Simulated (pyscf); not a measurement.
PySCF, gas phase, ωB97X-D3(BJ)/def2-SVP geometries. Correlated levels are frozen-core, on RHF or UHF. ΔMP2 is the change of the MP2 total energy from the triple- to the quadruple-zeta basis.

### Question
How much does it cost (ΔH, 298 K, CCSD(T)/def2-TZVPP + ΔMP2(QZVPP)) to split `[F][BH][CH2][CH2][F]` at its B–C bond into [HB–F]• + •H₂C–CH₂–F?

### Answer
B–C to [HB–F]• + •H₂C–CH₂–F: 104.0 kcal/mol. The radicals are drawn with the spin at the cut bond; how far it spreads was not checked. F–BH–CH₂–CH₂–F lies 56.4 kcal/mol over its isomer H₃C–CH₂–B(F)–F, and others may lie lower still (electronic energy, ωB97M-D3(BJ)). Other isomers of •H₂C–CH₂–F were not searched in full and may lie lower. The CCSD(T) − MP2 part came from the unnamed code, without density fitting, on the same reference.
